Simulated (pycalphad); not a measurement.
Computed with pycalphad from the COST 507 light-alloy database (1999), at 1 atm. The database dates from 1999; later assessments differ in places, in temperatures and in the compounds included. Phase fractions are per mole of atoms.

Task: Give the equilibrium state of Sn-4.44Zn (at.%) at 490 K.

Result: LIQUID, fraction 0.779, with 5.6 Zn at.%; BCT_A5, fraction 0.221, with 0.26 Zn at.%.

Task: Give the equilibrium state of Sn-4.44Zn (at.%) at 320 K.

Result: 
```
T = 320.00 K, P = 101325 Pa, N = 1 mol of atoms
G = -16268 J/mol, H = 608 J/mol, S = 52.74 J/(mol K)  (SER reference)
chemical potentials (J/mol): Sn -16404, Zn -13342
phase             fraction      x(Sn)      x(Zn)
BCT_A5              0.9574     0.9982     0.0018
HCP_ZN              0.0426    5.2e-06     1.0000
```

HCP_ZN is hcp (Zn); BCT_A5 is bct (Sn).
